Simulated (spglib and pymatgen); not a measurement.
## BaSrDySbO6: one structure

```cif
data_Ba2Dy2O12Sb2Sr2
_chemical_formula_sum 'Ba2 Sr2 Dy2 Sb2 O12'
_space_group_name_H-M_alt 'P-1'
_space_group_IT_number 2
_space_group_name_Hall '-P 1'
_cell_length_a 5.96153
_cell_length_b 5.96222
_cell_length_c 8.42720
_cell_angle_alpha 90.164
_cell_angle_beta 90.176
_cell_angle_gamma 90.225
loop_
_space_group_symop_operation_xyz
  'x, y, z'
  '-x, -y, -z'
loop_
_atom_site_label
_atom_site_type_symbol
_atom_site_symmetry_multiplicity
_atom_site_Wyckoff_symbol
_atom_site_fract_x
_atom_site_fract_y
_atom_site_fract_z
_atom_site_occupancy
Ba1 Ba 2 i 0.51750 0.50420 0.24970 1
Sr1 Sr 2 i 0.02320 0.99680 0.25080 1
Dy1 Dy 1 d 0.50000 0.00000 0.00000 1
Dy2 Dy 1 g 0.00000 0.50000 0.50000 1
Sb1 Sb 1 c 0.00000 0.50000 0.00000 1
Sb2 Sb 1 f 0.50000 0.00000 0.50000 1
O1 O 2 i 0.20580 0.23410 0.96860 1
O2 O 2 i 0.28520 0.74150 0.47240 1
O3 O 2 i 0.26010 0.71280 0.02900 1
O4 O 2 i 0.23160 0.20380 0.52980 1
O5 O 2 i 0.00380 0.56350 0.76410 1
O6 O 2 i 0.48510 0.04820 0.26360 1
```

With the formal charges Ba +2, Sr +2, Dy +3, Sb +5, O -2, give the electrostatic site potentials and the Ewald energy per formula unit.

Ewald energy -349.40 eV per BaSrDySbO6 (-33712 kJ/mol). Potentials: Ba (2i) -18.38 V, Sr (2i) -19.49 V, Dy (1d) -32.58 V, Dy (1g) -32.45 V, Sb (1c) -51.09 V, Sb (1f) -51.16 V, O (2i at 0.206, 0.234, 0.969) 22.35 V, O (2i at 0.285, 0.742, 0.472) 22.65 V, O (2i at 0.260, 0.713, 0.029) 22.60 V, O (2i at 0.232, 0.204, 0.530) 22.33 V, O (2i at 0.004, 0.564, 0.764) 22.47 V, O (2i at 0.485, 0.048, 0.264) 22.55 V (zero of potential: the cell average). This is the point-charge term alone, without repulsion, polarisation or covalency.

Structure: Materials Project mp-1518907, relaxed with DFT. By spglib and pymatgen, symprec 0.01 Å.
